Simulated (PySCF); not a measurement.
One ligand Y is varied and pulled off as a radical: Cd(OCH3)1–Y. Isolated molecules, 0 K electronic values unless said otherwise. One relaxed conformer stands for each flexible species; it need not be the lowest. Multiplicities are imposed; where one is given, others were not computed. Strings in code marks are SMILES.

Level of theory: B3LYP-D3(BJ)/def2-TZVP // r2SCAN-D4/def2-SVP run with PySCF. All candidates: neutral, multiplicity 1. B3LYP has the VWN-RPA correlation part, as in Gaussian. 

The LUMO is -2.25 eV. The HOMO–LUMO gap is 5.14 eV. The HOMO is -7.39 eV.

Say which member has these values.
(A) [Cd(OCH3)2]
(B) [Cd(OCH3)(SH)]
(C) [Cd(OCH3)(F)]
(D) [Cd(OCH3)(NH2)]

C, [Cd(OCH3)(F)]. The others give [Cd(OCH3)(SH)]: -1.77 eV, 5.26 eV, -7.03 eV; [Cd(OCH3)(NH2)]: -1.37 eV, 5.28 eV, -6.64 eV; [Cd(OCH3)2]: -1.83 eV, 5.14 eV, -6.97 eV
